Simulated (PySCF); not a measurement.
Gas-phase reaction: 2 C₃H₄ (allene) + 2 C₃H₈ → 3 C₄H₈ (isobutene)

Energies from PySCF (xtb for GFN2), thermal terms from the rigid-rotor harmonic-oscillator model, ideal gas at 1 bar. 'Table' is the NASA 1993 thermochemical table (part measured, part estimated). † marks an energy on the PBE0/def2-TZVP geometry and frequencies; other levels use their own. MP2 freezes the core. 6-31G* has spherical d functions here. All species are closed-shell singlets. MP2 isn't extrapolated to the basis-set limit.

```csv
level,"ΔH°(298 K), kJ"
table,-223.8
GFN2-xTB,-220.8
HF/6-31G*,…
HF/def2-TZVP†,-192.6
MP2/def2-SVP†,-239.6
PBE0/def2-QZVP†,…
PBE0/def2-TZVP,-209.5
ωB97M-V/def2-TZVP†,…
ωB97X-V/def2-TZVP†,…
```

Fill in the missing entries.


- HF/6-31G*, ΔH°(298 K), kJ: -202.1
- PBE0/def2-QZVP†, ΔH°(298 K), kJ: -210.0
- ωB97M-V/def2-TZVP†, ΔH°(298 K), kJ: -210.3
- ωB97X-V/def2-TZVP†, ΔH°(298 K), kJ: -219.5
